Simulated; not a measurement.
DFT, PBE, plane waves, the program's default PAW files: Al8C3N4, supercell, atoms displaced (from the phase in space group 166, mp-541187) (C3N4Al8), 15 atoms. Basis and mesh were picked for this test and aren't claimed converged.

- cell = 18.62, 18.62, 18.62 Å; 10, 10, 10°
- distance to the nearest atom = 1.81 to 2.02 Å
- task = single point
- k mesh = 6×6×6
- hamiltonian.xc = pbe
- kind of files = paw
- scf.occupations.method = gaussian
- scf.occupations.width = 0.05 eV
- scf.initial_density.chi_scale = 0.1
- output.forces = true
- binding of workers (--pin) = off
- k-point pools (--kpoint-pools) = 1
- memory maximum (--max-ram) = 8GiB
- accuracy = medium (default)
- basis.precision = auto (default)
- basis.xc_grid = 2 (default)
- scf.eigensolver.kind = auto (default)
- scf.convergence.dr2_threshold = 1.67849e-07 (default)
- scf.lower_state_search = light (default)
- k-points after symmetry = 112
- bands at the start = 43
- electrons = 56
- plane waves at Γ = 3331
- cutoff (eV) = 420
- FFT grid = 24×24×125
- symmetry operations = 1

One run each.

All on 4 threads. Base settings, kept where nothing else is said: scf.mixing.algorithm = auto (default), scf.mixing.preconditioner = auto (default), scf.algorithm = auto (default) (scf.mixing.beta, scf.mixing.ndim, scf.mixing.q_tf not set). The settings tried:…
- scf.mixing.algorithm = broyden
- scf.mixing.algorithm = broyden, scf.mixing.beta = 0.7
- scf.mixing.ndim = 16
- scf.mixing.algorithm = broyden, scf.mixing.beta = 1
- scf.mixing.algorithm = msr1
- scf.mixing.algorithm = anderson
- scf.mixing.preconditioner = resta
- scf.mixing.algorithm = broyden, scf.mixing.preconditioner = none
- scf.mixing.ndim = 4
- scf.mixing.preconditioner = ldos
- the base settings
- scf.mixing.algorithm = broyden, scf.mixing.preconditioner = kerker, scf.mixing.q_tf = 0.5 1/Å
- scf.mixing.algorithm = broyden, scf.mixing.preconditioner = kerker
- scf.mixing.algorithm = anderson, scf.mixing.ndim = 16
- scf.mixing.algorithm = anderson, scf.mixing.ndim = 1
- scf.mixing.algorithm = broyden, scf.mixing.beta = 0.1
- scf.mixing.algorithm = broyden, scf.mixing.beta = 0.3
- scf.mixing.algorithm = broyden, scf.mixing.preconditioner = kerker, scf.mixing.q_tf = 1.5 1/Å
- scf.mixing.preconditioner = none
- scf.mixing.preconditioner = kerker
- scf.mixing.preconditioner = kerker_dos
- scf.mixing.algorithm = anderson, scf.mixing.ndim = 4
- scf.algorithm = direct_min
- scf.mixing.preconditioner = local_kerker

Q: Predict which of these converge in the fewest SCF iterations (all cycles of the run, searches included).

A: Fewest SCF iterations (all cycles of the run, searches included): scf.algorithm = direct_min (9). Most among those that reach the base run's result: scf.mixing.algorithm = anderson, scf.mixing.ndim = 1 (40). All converged.

```csv
setting,"SCF iterations (all cycles of the run, searches included)",applications of H to a band,end
scf.algorithm = direct_min,9,632039,converged
the base settings,15,109766,converged
"scf.mixing.algorithm = anderson, scf.mixing.ndim = 4",15,115198,converged
scf.mixing.ndim = 4,15,110644,converged
"scf.mixing.algorithm = broyden, scf.mixing.preconditioner = kerker, scf.mixing.q_tf = 0.5 1/Å",15,117552,converged
scf.mixing.algorithm = broyden,16,123666,converged
scf.mixing.algorithm = anderson,16,125013,converged
scf.mixing.preconditioner = local_kerker,16,122472,converged
scf.mixing.ndim = 16,16,116746,converged
scf.mixing.algorithm = msr1,17,127095,converged
scf.mixing.preconditioner = resta,17,127095,converged
"scf.mixing.algorithm = broyden, scf.mixing.beta = 0.3",17,123538,converged
"scf.mixing.algorithm = broyden, scf.mixing.preconditioner = kerker, scf.mixing.q_tf = 1.5 1/Å",17,127777,converged
"scf.mixing.algorithm = broyden, scf.mixing.beta = 0.7",18,134131,converged
scf.mixing.preconditioner = kerker_dos,19,217317,converged
scf.mixing.preconditioner = kerker,21,154492,converged
scf.mixing.preconditioner = ldos,21,265486,converged
"scf.mixing.algorithm = broyden, scf.mixing.preconditioner = none",21,225953,converged
"scf.mixing.algorithm = broyden, scf.mixing.preconditioner = kerker",22,154197,converged
scf.mixing.preconditioner = none,23,256255,converged
"scf.mixing.algorithm = broyden, scf.mixing.beta = 1",23,174895,converged
"scf.mixing.algorithm = anderson, scf.mixing.ndim = 16",24,239233,converged
"scf.mixing.algorithm = broyden, scf.mixing.beta = 0.1",27,169265,converged
"scf.mixing.algorithm = anderson, scf.mixing.ndim = 1",40,954213,converged
```

An iteration's cost differs between solvers, so these counts don't give the time.

Keys are those of the program.
